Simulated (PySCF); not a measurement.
B(CF3)(H)(Me) (C2H4BF3), SMILES C(F)(F)(BC)F. Atoms are numbered in the order given.

```xyz
10

B      0.6838    -0.3890     0.9551
C     -0.0744    -0.1290    -0.4308
F     -1.1443     0.6904    -0.3488
F     -0.4991    -1.2570    -1.0358
F      0.8173     0.4710    -1.2649
H      1.4667    -1.3062     0.9532
C      0.3800     0.4873     2.1879
H     -0.0443     1.4755     1.9569
H      1.1948     0.5615     2.9216
H     -0.4349    -0.0752     2.6968
```
Charge 0, spin multiplicity 1.

The structure is a stationary point at r2SCAN-D4/def2-SVP. This is a generated structure with no PubChem entry under its InChIKey; it may be hypothetical.

All values below come from PBE/pcSseg-1 in PySCF.

GIAO shieldings, no solvent; atoms alike by connectivity are averaged. δ = σ(ref) − σ: ¹¹B against BF3 (σ = 83.9 ppm); ¹³C against TMS (σ = 182.0 ppm); ¹⁹F against CFCl3 (σ = 133.6 ppm); ¹H against TMS (σ = 31.49 ppm), references at their B3LYP-D3(BJ)/def2-TZVP geometries, non-relativistic.

Computed chemical shifts:
```csv
nucleus,atoms,count,δ (ppm)
¹¹B,B1,1,67.1
¹³C,C2,1,141.6
¹³C,C7,1,18.0
¹⁹F,"F3, F4, F5",3,-106.9
¹H,H6,1,7.23
¹H,"H8, H9, H10",3,1.71
```
